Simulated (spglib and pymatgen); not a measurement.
```cif
data_Al2Ce6S14Zn2
_chemical_formula_sum 'Ce6 Al2 Zn2 S14'
_space_group_name_H-M_alt 'P63'
_space_group_IT_number 173
_space_group_name_Hall 'P 6c'
_cell_length_a 10.09259
_cell_length_b 10.09259
_cell_length_c 6.22702
_cell_angle_alpha 90.000
_cell_angle_beta 90.000
_cell_angle_gamma 120.000
loop_
_atom_site_label
_atom_site_type_symbol
_atom_site_symmetry_multiplicity
_atom_site_Wyckoff_symbol
_atom_site_fract_x
_atom_site_fract_y
_atom_site_fract_z
_atom_site_occupancy
Ce1 Ce 6 c 0.23260 0.37415 0.25960 1
Al1 Al 2 b 0.66667 0.33333 0.33740 1
Zn1 Zn 2 a 0.00000 0.00000 0.49100 1
S1 S 6 c 0.23659 0.09255 0.19897 1
S2 S 6 c 0.58086 0.10040 0.48583 1
S3 S 2 b 0.33333 0.66667 0.47132 1
```

Task: List the strongest reflections for neutron radiation (λ = 1.5401 Å).

Result: Simulated powder pattern, neutron, λ = 1.5401 Å (kinematic, ideal powder, no thermal factors, coherent scattering alone; the 30 strongest lines at most, above 1 %, up to 2θ = 90°):

```json
[
 {"2θ (°)": "10.11", "I/Imax (%)": "30", "hkl": "(1 0 -1 0)"},
 {"2θ (°)": "17.55", "I/Imax (%)": "22", "hkl": "(1 1 -2 0)"},
 {"2θ (°)": "24.86", "I/Imax (%)": "42", "hkl": "(2 0 -2 1)"},
 {"2θ (°)": "30.60", "I/Imax (%)": "58", "hkl": "(1 2 -3 1)+(2 1 -3 1)"},
 {"2θ (°)": "33.79", "I/Imax (%)": "50", "hkl": "(1 1 -2 2)"},
 {"2θ (°)": "33.93", "I/Imax (%)": "63", "hkl": "(3 0 -3 1)"},
 {"2θ (°)": "35.36", "I/Imax (%)": "100", "hkl": "(2 0 -2 2)"},
 {"2θ (°)": "35.54", "I/Imax (%)": "70", "hkl": "(2 2 -4 0)"},
 {"2θ (°)": "37.04", "I/Imax (%)": "38", "hkl": "(3 1 -4 0)+(1 3 -4 0)"},
 {"2θ (°)": "39.74", "I/Imax (%)": "32", "hkl": "(1 2 -3 2)+(2 1 -3 2)"},
 {"2θ (°)": "39.86", "I/Imax (%)": "39", "hkl": "(1 3 -4 1)+(3 1 -4 1)"},
 {"2θ (°)": "42.44", "I/Imax (%)": "25", "hkl": "(3 0 -3 2)"},
 {"2θ (°)": "47.48", "I/Imax (%)": "41", "hkl": "(1 3 -4 2)+(3 1 -4 2)"},
 {"2θ (°)": "47.62", "I/Imax (%)": "39", "hkl": "(1 4 -5 0)+(4 1 -5 0)"},
 {"2θ (°)": "48.50", "I/Imax (%)": "34", "hkl": "(2 0 -2 3)"},
 {"2θ (°)": "49.95", "I/Imax (%)": "32", "hkl": "(4 1 -5 1)+(1 4 -5 1)"},
 {"2θ (°)": "54.20", "I/Imax (%)": "27", "hkl": "(3 0 -3 3)"},
 {"2θ (°)": "54.49", "I/Imax (%)": "32", "hkl": "(3 3 -6 0)"},
 {"2θ (°)": "56.52", "I/Imax (%)": "28", "hkl": "(1 4 -5 2)+(4 1 -5 2)"},
 {"2θ (°)": "58.47", "I/Imax (%)": "30", "hkl": "(1 3 -4 3)+(3 1 -4 3)"},
 {"2θ (°)": "66.65", "I/Imax (%)": "36", "hkl": "(5 1 -6 2)+(1 5 -6 2)"},
 {"2θ (°)": "72.01", "I/Imax (%)": "29", "hkl": "(3 1 -4 4)+(1 3 -4 4)"},
 {"2θ (°)": "72.43", "I/Imax (%)": "41", "hkl": "(1 6 -7 1)+(6 1 -7 1)"},
 {"2θ (°)": "74.20", "I/Imax (%)": "26", "hkl": "(2 5 -7 2)+(5 2 -7 2)"},
 {"2θ (°)": "77.87", "I/Imax (%)": "31", "hkl": "(1 6 -7 2)+(6 1 -7 2)"},
 {"2θ (°)": "79.36", "I/Imax (%)": "22", "hkl": "(1 4 -5 4)+(4 1 -5 4)"},
 {"2θ (°)": "83.28", "I/Imax (%)": "23", "hkl": "(3 5 -8 2)+(5 3 -8 2)"},
 {"2θ (°)": "86.72", "I/Imax (%)": "31", "hkl": "(6 1 -7 3)+(1 6 -7 3)"},
 {"2θ (°)": "88.32", "I/Imax (%)": "34", "hkl": "(1 5 -6 4)+(5 1 -6 4)"},
 {"2θ (°)": "88.74", "I/Imax (%)": "24", "hkl": "(3 6 -9 0)+(6 3 -9 0)"}
]
```

The structure is the DFT-relaxed one (GGA, GGA+U or r2SCAN) of Materials Project entry mp-1192897. (spglib and pymatgen; tolerance 0.01 Å.)
